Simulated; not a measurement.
# Whose spectrum is this?

Method: PBE, independent particles, without spin-orbit coupling, line width 0.15 eV (Gaussian); metals get a typed carrier damping. The response is along the first axis of the cell.

E (eV), absorbance (%) and a bar:
```
     0.00       0.00 
     0.25       0.00 
     0.50       0.00 
     0.75       0.00 
     1.00       0.00 
     1.25       0.00 
     1.50       0.00 
     1.75       0.03 
     2.00       0.33 
     2.25       0.77 #
     2.50       1.25 ##
     2.75       2.60 ####
     3.00       4.53 #######
     3.25       5.29 ########
     3.50       4.65 #######
     3.75      12.03 ##################
     4.00      19.89 #############################
     4.25      12.72 ###################
     4.50      11.75 #################
     4.75      12.80 ###################
     5.00      20.53 ##############################
     5.25      20.27 ##############################
     5.50      17.31 #########################
     5.75      15.68 #######################
     6.00      12.99 ###################
     6.25      13.43 ####################
     6.50      16.76 ########################
     6.75      15.45 #######################
     7.00      14.22 #####################
     7.25       8.70 #############
     7.50       7.19 ###########
     7.75       6.00 #########
     8.00       5.75 ########
     8.25       6.59 ##########
     8.50       8.20 ############
     8.75      11.71 #################
     9.00      12.65 ##################
     9.25      10.37 ###############
     9.50       8.79 #############
     9.75       8.60 #############
    10.00       8.17 ############
    10.25       6.02 #########
    10.50       5.27 ########
    10.75       4.92 #######
    11.00       4.50 #######
    11.25       4.83 #######
    11.50       5.26 ########
    11.75       4.88 #######
    12.00       4.72 #######
```

Q: All candidates were run at this level. Which one is shown?
A. TiSO sheet (P3m1)
B. CoSBr sheet (P3m1)
C. SnPbSe2 sheet (Pm)
D. SnS2 sheet (P-3m1)

A: D. SnS2 sheet (P-3m1): least direct gap 1.82 eV, static polarisability 3.68 Å, strongest peak along the first axis at 5.11 eV. The others: TiSO sheet (P3m1), least direct gap 0.59 eV, static polarisability 9.07 Å, strongest peak along the first axis at 5.09 eV; CoSBr sheet (P3m1), least direct gap 1.12 eV, static polarisability 8.09 Å, strongest peak along the first axis at 10.63 eV; SnPbSe2 sheet (Pm), least direct gap 1.08 eV, static polarisability 9.81 Å, strongest peak along the first axis at 2.67 eV.

Cells made by substitution are models, which may or may not match a known phase.

Measured cost of this study's runs, whether or not they are used above (cutoff 420 eV), on shared hosts:

| run | level | formula | atoms | k-mesh | dense mesh | hardware | wall time |
| --- | --- | --- | --- | --- | --- | --- | --- |
| cell relaxation | PBE | SnS2 | 3 | 9×9×1 | – | 4 threads of Arm Neoverse V2 | 10 s |
| SCF and bands | PBE | SnS2 | 3 | 8×8×1 | – | 4 threads of Arm Neoverse V2 | 3 s |
| SCF and optical response | PBE | SnS2 | 3 | 8×8×1 | 15×15×1 | 4 threads of Arm Neoverse V2 | 18 s |
| cell relaxation | PBE | TiSO | 3 | 10×10×1 | – | 4 threads of Intel Xeon Platinum 8488C (Sapphire Rapids) | 11 s |
| SCF and bands | PBE | TiSO | 3 | 10×10×1 | – | 4 threads of Intel Xeon Platinum 8488C (Sapphire Rapids) | 4.6 s |
| SCF and optical response | PBE | TiSO | 3 | 10×10×1 | 18×18×1 | 4 threads of Intel Xeon Platinum 8488C (Sapphire Rapids) | 24 s |
| cell relaxation | PBE, spin-polarised | CoSBr | 3 | 9×9×1 | – | 4 threads of Arm Neoverse V2 | 42 s |
| SCF and bands | PBE, spin-polarised | CoSBr | 3 | 9×9×1 | – | 4 threads of Arm Neoverse V2 | 21 s |
| SCF and optical response | PBE | CoSBr | 3 | 9×9×1 | 18×18×1 | 4 threads of Arm Neoverse V2 | 78 s |
| cell relaxation | PBE | SnPbSe2 | 4 | 6×7×1 | – | 4 threads of Intel Xeon 6975P-C (Granite Rapids) | 45 s |
| SCF and bands | PBE | SnPbSe2 | 4 | 6×6×1 | – | 4 threads of Intel Xeon 6975P-C (Granite Rapids) | 11 s |
| SCF and optical response | PBE | SnPbSe2 | 4 | 6×6×1 | 12×12×1 | 4 threads of Intel Xeon 6975P-C (Granite Rapids) | 4.5 min |

[Logs are printed without paths, hosts, clocks, repeated set-up lines and the standing remarks that a program may print on its own settings, such as how far it seeks lower states.]
